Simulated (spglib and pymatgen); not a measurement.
GaSb$_{3}$Pb$_{4}$O$_{13}$ structure problem

This cell was written in a non-standard basis with a shifted origin.

```cif
data_GaO13Pb4Sb3
_chemical_formula_sum 'Ga1 O13 Pb4 Sb3'
_space_group_name_H-M_alt 'P 1'
_space_group_IT_number 1
_cell_length_a 10.61308
_cell_length_b 7.47088
_cell_length_c 7.47088
_cell_angle_alpha 60.596
_cell_angle_beta 89.271
_cell_angle_gamma 134.743
loop_
_space_group_symop_operation_xyz
  'x, y, z'
loop_
_atom_site_label
_atom_site_type_symbol
_atom_site_fract_x
_atom_site_fract_y
_atom_site_fract_z
_atom_site_occupancy
Ga1 Ga 0.73720 0.36539 0.38390 1
O1 O 0.41340 0.36539 0.63400 1
O2 O 0.11230 0.36539 0.63370 1
O3 O 0.66590 0.36539 0.13230 1
O4 O 0.66590 0.97119 0.52650 1
O5 O 0.80950 0.36539 0.63830 1
O6 O 0.05785 0.75884 0.74260 1
O7 O 0.66440 0.97194 0.13605 1
O8 O 0.81090 0.76289 0.63400 1
O9 O 0.41050 0.96639 0.63830 1
O10 O 0.05785 0.36539 0.13605 1
O11 O 0.41340 0.96789 0.03150 1
O12 O 0.06010 0.75959 0.13230 1
O13 O 0.80950 0.76439 0.23930 1
Pb1 Pb 0.23820 0.36539 0.38190 1
Pb2 Pb 0.23825 0.36539 0.88875 1
Pb3 Pb 0.23825 0.87234 0.38180 1
Pb4 Pb 0.73130 0.85844 0.88875 1
Sb1 Sb 0.73685 0.86664 0.38460 1
Sb2 Sb 0.73685 0.36539 0.88585 1
Sb3 Sb 0.23560 0.86414 0.88585 1
```

Q: Reduce this cell to its standard setting and name the space group.

A: Trigonal, point group 3m, Pearson symbol hR21; the primitive cell holds 21 atoms. Sites, in one of the equivalent choices of origin:

Space group R3m, hexagonal axes (No. 160); a = 7.5381 Å, b = 7.5381 Å, c = 18.2169 Å, α = 90.00°, β = 90.00°, γ = 120.00°

```
atom  site  symmetry       x       y       z
----  ----  --------  ------  ------  ------
Ga      3a        3m  0.0000  0.0000  0.4994
Sb      9b        .m  0.0008  0.5004  0.0002
Pb      3a        3m  0.0000  0.0000  0.9984
Pb      9b        .m  0.3380  0.1690  0.1673
O       9b        .m  0.2003  0.4007  0.2268
O       9b        .m  0.4017  0.2008  0.0240
O       9b        .m  0.0705  0.5353  0.1060
O       9b        .m  0.2623  0.1312  0.3099
O       3a        3m  0.0000  0.0000  0.1243
```

Structure: Materials Project mp-1224914, relaxed with DFT. (spglib and pymatgen; tolerance 0.01 Å.)
